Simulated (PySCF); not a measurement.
Gas-phase reaction: 6 H + 3 GeF2 ⇌ GeF4 + 2 GeH3F

Method: PySCF energies plus ideal-gas RRHO corrections (1 bar). † marks an energy on the PBE0/def2-TZVP geometry and frequencies; other levels use their own. MP2 and CCSD(T) freeze the core. 6-31G* has spherical d functions here. Open shells (unrestricted): H (multiplicity 2); the rest are closed-shell singlets. B3LYP is the form with VWN-RPA correlation. Ge: all electrons, no relativistic terms. MP2 isn't extrapolated to the basis-set limit. CCSD(T) isn't extrapolated to the basis-set limit.

| level | ΔH°(298 K), kJ |
|---|---|
| B3LYP/6-31G* | -1320 |
| BLYP/def2-TZVP† | -1244 |
| CCSD(T)/def2-SVP† | -1381 |
| HF/def2-TZVP† | (withheld) |
| MP2/def2-SVP† | -1342 |
| MP2/def2-TZVPP† | (withheld) |
| PBE/def2-TZVP† | (withheld) |
| PBE0/def2-QZVP† | -1348 |
| LDA/def2-TZVP† | (withheld) |
| ωB97M-V/def2-TZVP† | -1354 |

Complete the blanks.


- HF/def2-TZVP†, ΔH°(298 K), kJ: -1146
- MP2/def2-TZVPP†, ΔH°(298 K), kJ: -1380
- PBE/def2-TZVP†, ΔH°(298 K), kJ: -1274
- LDA/def2-TZVP†, ΔH°(298 K), kJ: -1482
